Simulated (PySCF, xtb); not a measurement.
Al(AsH2)(F)(OMe) (CH₅AlAsFO), SMILES [O](C)[Al]([AsH2])[F].

GFN2-xTB in xtb at its own geometry gives an orbital gap of 4.08 eV and a dipole moment of 2.15 D.

Geometry optimised at B3LYP-D3(BJ)/def2-SVP. The structure was generated by enumeration; whether it is a known compound was not checked. One conformer was computed; it need not be the lowest.

Task: What does HF/def2-TZVP run with PySCF give? (Estimate from the structure and the level; the computed values follow.)

Result: gap 12.15 eV (levels -9.97 and 2.18 eV), dipole 1.28 D.
